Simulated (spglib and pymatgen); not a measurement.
Consider the following.

```xyz
10
Lattice="0.0000 4.8910 4.8910 4.8910 0.0000 4.8910 4.8910 4.8910 0.0000" Properties=species:S:1:pos:R:3 pbc="T T T"
Cs     2.4455     2.4455     2.4455
Cs     7.3365     7.3365     7.3365
Rb     4.8910     4.8910     4.8910
Tl     0.0000     0.0000     0.0000
F      7.5775     4.8910     4.8910
F      2.2046     4.8910     4.8910
F      4.8910     7.5775     4.8910
F      4.8910     2.2046     4.8910
F      4.8910     4.8910     7.5775
F      4.8910     4.8910     2.2046
```

### Question
What is the symmetry of this crystal? Give space group, standard cell and sites.

### Answer
Cubic, point group m-3m, Pearson symbol cF40; the primitive cell holds 10 atoms. Sites, in one of the equivalent choices of origin:

Space group Fm-3m (No. 225); a = 9.7820 Å, b = 9.7820 Å, c = 9.7820 Å, α = 90.00°, β = 90.00°, γ = 90.00°

```csv
atom,site,symmetry,x,y,z
Cs,8c,-43m,0.2500,0.2500,0.2500
Rb,4b,m-3m,0.5000,0.5000,0.5000
Tl,4a,m-3m,0.0000,0.0000,0.0000
F,24e,4m.m,0.0000,0.0000,0.2254
```

The structure is the DFT-relaxed one (GGA, GGA+U or r2SCAN) of Materials Project entry mp-989567. (spglib and pymatgen; tolerance 0.01 Å.)
